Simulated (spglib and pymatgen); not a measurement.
**V$_{3}$PN in Cmcm**

Space group Cmcm (No. 63); a = 3.1044 Å, b = 9.6624 Å, c = 7.3525 Å, α = 90.00°, β = 90.00°, γ = 90.00°

```
atom  site  symmetry       x       y       z
----  ----  --------  ------  ------  ------
V       4c       m2m  0.0000  0.0667  0.7500
V       8f       m..  0.0000  0.6351  0.0514
P       4c       m2m  0.0000  0.2522  0.2500
N       4a     2/m..  0.0000  0.0000  0.0000
```

### Question
How many optical modes are there at Γ, of which symmetry, and which show in IR and Raman spectra?

### Answer
Point group mmm, 10 atoms in the primitive cell, 30 modes. Γ = 4Ag + 3B1g + B2g + 4B3g + 2Au + 6B1u + 6B2u + 4B3u. Acoustic: B1u + B2u + B3u. IR active: 5B1u + 5B2u + 3B3u. Raman active: 4Ag + 3B1g + B2g + 4B3g. Silent: 2Au. (Labels as in phonopy's character tables, standard setting.)

Structure: Materials Project mp-1079048, relaxed with DFT. Analysis: spglib and pymatgen, 0.01 Å.
